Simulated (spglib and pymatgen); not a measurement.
Space group P-3m1 (No. 164); a = b = 4.0408 Å, c = 7.0988 Å, α = β = 90.00°, γ = 120.00°

| atom | site | symmetry | x | y | z |
|---|---|---|---|---|---|
| Pr | 2d | 3m. | 0.3333 | 0.6667 | 0.2880 |
| Se | 1a | -3m. | 0.0000 | 0.0000 | 0.0000 |
| O | 2d | 3m. | 0.6667 | 0.3333 | 0.3744 |

List all atoms of the conventional cell.

5 atoms, in fractional coordinates:

```csv
atom,x,y,z
Pr,0.3333,0.6667,0.2880
Pr,0.6667,0.3333,0.7120
Se,0.0000,0.0000,0.0000
O,0.3333,0.6667,0.6256
O,0.6667,0.3333,0.3744
```

Structure: Materials Project mp-4764, relaxed with DFT. Worked out with spglib and pymatgen to 0.01 Å.
